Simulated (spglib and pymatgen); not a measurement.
Film: ZrCuSiP, P4/nmm, origin choice 1 (No. 129), a = b = 3.5935 Å, c = 9.5264 Å, α = β = γ = 90.00°.

Substrate: MgO, Fm-3m (No. 225), a = b = c = 4.1940 Å, α = β = γ = 90.00°; face (111).

**Question.** How well do low-index faces of ZrCuSiP match MgO (111)? Give a small common cell within about 3 % in length and 1 % in angle.

**Answer.** This is not unique; one that fits is lattice matching after Zur and McGill, cells up to 250 Å², about 3 % in length and 1 % in angle, strain as put on the film; geometry alone, chemistry at the interface ignored.

```tsv
film face	film meshes	substrate meshes	area (Å²)	side 1 (Å)	side 2 (Å)	angle (°)	strain 1 (%)	strain 2 (%)
(001)	3	5	38.1	5.14	7.85	70.9	+1.1	-2.4
(100)	6	26	198.0	10.69	18.52	90.0	-0.8	-2.8
(110)	4	26	198.0	5.14	38.55	90.0	+1.1	+1.2
(101)	5	24	182.8	10.69	17.79	73.9	-1.0	+1.0
```

MgO: Coordinates from mp-1265 of the Materials Project (computed, not measured).

Structure: Materials Project mp-20588, relaxed with DFT. By spglib and pymatgen, symprec 0.01 Å.
